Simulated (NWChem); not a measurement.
```json
[
 {"": "A", "SMILES": "[SiH3][Pb][Br]", "formula": "PbSiH3Br, singlet", "geometry optimised at": "PBE0/def2-SVP"},
 {"": "B", "SMILES": "[O+]#[C-]->[Cu][F]", "formula": "CCuFO", "geometry optimised at": "PBE0/def2-SVP"},
 {"": "C", "SMILES": "[O+]#[C-]->[Cu][I]", "formula": "CCuIO", "geometry optimised at": "PBE0/def2-SVP"},
 {"": "D", "SMILES": "[O+]#[C-]->[Cu][Br]", "formula": "CBrCuO", "geometry optimised at": "PBE0/def2-SVP"}
]
```

### Question
Rank by lowest singlet excitation energy, lowest first, as NWChem gives it at PBE0/def2-SVPD, TDA; def2 core potentials past Kr.

### Answer
A (2.03 eV), C (3.14 eV), D (3.57 eV), B (4.10 eV)
